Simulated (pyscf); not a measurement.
Structures and frequencies: ωB97X-D3(BJ)/def2-SVP in PySCF.

Estimate by transition-state theory the rate constant of I–SiH•–I + H₂ → I–SiH₂–I + H• (doublet surface; H–H broken, H–Si formed) at 1200 K, with ωB97M-D3(BJ)/def2-TZVP energies (ideal gas, 1 atm, RRHO with modes under 100 cm⁻¹ raised to 100, one conformer, R ln 2 for rigid chiral ones; no tunnelling).

The electronic barrier is 20.2 kcal/mol and the thermal terms add +28.0, so ΔG‡ = 48.2 kcal/mol. With k_BT/h = 2.50e+13 s⁻¹ and RT = 2.385 kcal/mol, and a volume of 1.64e-19 cm³ per molecule at 1 atm, k = 6.7e-15 cm³ molecule⁻¹ s⁻¹. Wigner's tunnelling factor for 872i cm⁻¹ would be 1.05. A shift of 1 kcal/mol in the barrier changes k by a factor 1.5. This is the saddle that the search found; another between the same sides may lie lower. The angle at the transferred H is 179°. Elements past Kr carry the def2 core potentials, without spin-orbit coupling.
